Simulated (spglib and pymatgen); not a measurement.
Ba5Ge3: a form to analyse

A powder of Ba₅Ge₃ is tetragonal.

Simulated powder pattern, Cu Kα1, λ = 1.54056 Å (kinematic, ideal powder, no thermal factors, no anomalous dispersion; the 18 strongest lines at most, above 1 %, up to 2θ = 90°):

| 2θ (°) | I/Imax (%) |
|---|---|
| 23.24 | 9.9 |
| 23.70 | 17 |
| 25.46 | 11 |
| 28.17 | 100 |
| 29.31 | 25 |
| 29.82 | 71 |
| 32.20 | 8.5 |
| 32.87 | 43 |
| 35.59 | 14 |
| 38.03 | 13 |
| 43.40 | 8.5 |
| 43.65 | 22 |
| 44.71 | 12 |
| 46.41 | 18 |
| 49.94 | 19 |
| 58.76 | 17 |
| 58.97 | 15 |
| 66.23 | 10 |

Task: Assign Miller indices and find the cell.

Result: Centring P, a = 8.610 Å, b = 8.610 Å, c = 16.666 Å, α = 90.00°, β = 90.00°, γ = 90.00°. Lines: 23.24° (202), 23.70° (211), 25.46° (212), 28.17° (213), 29.31° (220), 29.82° (204), 32.20° (006), 32.87° (310), 35.59° (215), 38.03° (321)+(304), 43.40° (008), 43.65° (411)+(324), 44.71° (217)+(108), 46.41° (413), 49.94° (334), 58.76° (417)+(328), 58.97° (514), 66.23° (2 1 11). The structure behind the pattern has space group P4/ncc, origin choice 1 (No. 130); the lines alone need not fix it.

The structure is the DFT-relaxed one (GGA, GGA+U or r2SCAN) of Materials Project entry mp-21538. Worked out with spglib and pymatgen to 0.01 Å.
